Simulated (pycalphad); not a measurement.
**Phase fractions of Ti-0.43W (at.%)**

Computed with pycalphad from the COST 507 light-alloy database (1999), at 1 atm. The data set is of 1999 and partly superseded. Amounts are mole fractions of atoms. Kinetics are ignored, which matters at the lower temperatures.

```json
[
 {"T (°C)": "1752", "LIQUID": "1.000", "BCC_A2": "-", "HCP_A3": "-"},
 {"T (°C)": "1602", "LIQUID": "-", "BCC_A2": "1.000", "HCP_A3": "-"},
 {"T (°C)": "852", "LIQUID": "-", "BCC_A2": "0.290", "HCP_A3": "0.710"},
 {"T (°C)": "702", "LIQUID": "-", "BCC_A2": "0.004", "HCP_A3": "0.996"},
 {"T (°C)": "552", "LIQUID": "-", "BCC_A2": "0.005", "HCP_A3": "0.995"},
 {"T (°C)": "402", "LIQUID": "-", "BCC_A2": "0.005", "HCP_A3": "0.995"},
 {"T (°C)": "252", "LIQUID": "-", "BCC_A2": "0.005", "HCP_A3": "0.995"}
]
```

BCC_A2 is bcc; HCP_A3 is hcp.
